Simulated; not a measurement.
DFT, PBE, plane waves, the program's default PAW files: KBaY(BO3)2, atoms displaced (from the phase in space group 160, mp-1223458) (B2O6KYBa), 11 atoms. Basis and mesh were picked for this test and aren't claimed converged.

```yaml
cell: 6.83, 6.83, 6.83 Å; 47.2, 47.2, 47.2°
distance_to_the_nearest_atom: 1.35 to 2.84 Å
task: single point
k mesh: 4×4×4
hamiltonian.xc: pbe
kind_of_files: paw
scf.occupations.method: fermi_dirac
scf.occupations.width: 0.05 eV
output.forces: true
binding of workers (--pin): off
k-point pools (--kpoint-pools): 1
memory maximum (--max-ram): 8GiB
accuracy: medium (default)
basis.precision: auto (default)
basis.xc_grid: 2 (default)
scf.eigensolver.kind: auto (default)
scf.mixing.algorithm: auto (default)
scf.mixing.preconditioner: auto (default)
scf.convergence.dr2_threshold: 1.57178e-07 (default)
scf.lower_state_search: light (default)
k-points after symmetry: 36
bands_at_the_start: 47
electrons: 72
plane waves at Γ: 3093
cutoff (eV): 420
FFT grid: 48×48×48
symmetry_operations: 1
```

One run each. The counts of a restarted run leave out the earlier run.

All on 4 threads. Base settings, kept where nothing else is said: earlier_run = none (default) (scf.initial_density.chi_scale, scf.initial_density.normalization, checkpoint.read, checkpoint.density_extrapolation, kpoints.initial_grid not set). The settings tried:
- checkpoint.read = first.ck, earlier_run = first_atom_moved_ang=0.1 orbitals_saved=false, checkpoint.density_extrapolation = none
- checkpoint.read = first.ck, earlier_run = first_atom_moved_ang=0.1 orbitals_saved=false
- the base settings
- checkpoint.read = first.ck, earlier_run = first_atom_moved_ang=0.03 orbitals_saved=false
- scf.initial_density.chi_scale = 0.1
- scf.initial_density.chi_scale = 0, scf.initial_density.normalization = cell
- checkpoint.read = first.ck, earlier_run = first_atom_moved_ang=0 orbitals_saved=false hamiltonian.xc=lda
- checkpoint.read = first.ck, earlier_run = first_atom_moved_ang=0 orbitals_saved=false scf.convergence.dr2_threshold=0.001
- checkpoint.read = first.ck, earlier_run = first_atom_moved_ang=0.03 orbitals_saved=true, checkpoint.density_extrapolation = none
- checkpoint.read = first.ck, earlier_run = first_atom_moved_ang=0 orbitals_saved=false kpoints.mp_grid.grid=2×2×2
- kpoints.initial_grid = auto
- checkpoint.read = first.ck, earlier_run = first_atom_moved_ang=0 orbitals_saved=true scf.convergence.dr2_threshold=0.001
- checkpoint.read = first.ck, earlier_run = first_atom_moved_ang=0.3 orbitals_saved=false
- checkpoint.read = first.ck, earlier_run = first_atom_moved_ang=0.1 orbitals_saved=false, checkpoint.density_extrapolation = follow_atoms

Q: Name the extremes by SCF iterations (all cycles of the run, searches included): fewest, most, and any that don't converge.

A: Fewest SCF iterations (all cycles of the run, searches included), with those close behind: checkpoint.read = first.ck, earlier_run = first_atom_moved_ang=0 orbitals_saved=false scf.convergence.dr2_threshold=0.001 (3); checkpoint.read = first.ck, earlier_run = first_atom_moved_ang=0 orbitals_saved=true scf.convergence.dr2_threshold=0.001 (3); checkpoint.read = first.ck, earlier_run = first_atom_moved_ang=0 orbitals_saved=false kpoints.mp_grid.grid=2×2×2 (6). Most among those that reach the base run's result: kpoints.initial_grid = auto (13); checkpoint.read = first.ck, earlier_run = first_atom_moved_ang=0.3 orbitals_saved=false (10); scf.initial_density.chi_scale = 0, scf.initial_density.normalization = cell (10); scf.initial_density.chi_scale = 0.1 (10). All converged.

```csv
setting,"SCF iterations (all cycles of the run, searches included)",applications of H to a band,end
"checkpoint.read = first.ck, earlier_run = first_atom_moved_ang=0 orbitals_saved=false scf.convergence.dr2_threshold=0.001",3,22178,converged
"checkpoint.read = first.ck, earlier_run = first_atom_moved_ang=0 orbitals_saved=true scf.convergence.dr2_threshold=0.001",3,15491,converged
"checkpoint.read = first.ck, earlier_run = first_atom_moved_ang=0 orbitals_saved=false kpoints.mp_grid.grid=2×2×2",6,29784,converged
the base settings,7,29287,converged
"checkpoint.read = first.ck, earlier_run = first_atom_moved_ang=0.03 orbitals_saved=false",7,33025,converged
"checkpoint.read = first.ck, earlier_run = first_atom_moved_ang=0.03 orbitals_saved=true, checkpoint.density_extrapolation = none",8,30453,converged
"checkpoint.read = first.ck, earlier_run = first_atom_moved_ang=0 orbitals_saved=false hamiltonian.xc=lda",8,32676,converged
"checkpoint.read = first.ck, earlier_run = first_atom_moved_ang=0.1 orbitals_saved=false",9,38982,converged
"checkpoint.read = first.ck, earlier_run = first_atom_moved_ang=0.1 orbitals_saved=false, checkpoint.density_extrapolation = none",9,36992,converged
"checkpoint.read = first.ck, earlier_run = first_atom_moved_ang=0.1 orbitals_saved=false, checkpoint.density_extrapolation = follow_atoms",9,38982,converged
scf.initial_density.chi_scale = 0.1,10,46016,converged
"scf.initial_density.chi_scale = 0, scf.initial_density.normalization = cell",10,37460,converged
"checkpoint.read = first.ck, earlier_run = first_atom_moved_ang=0.3 orbitals_saved=false",10,38779,converged
kpoints.initial_grid = auto,13,35815,converged
```

Keys are those of the program.
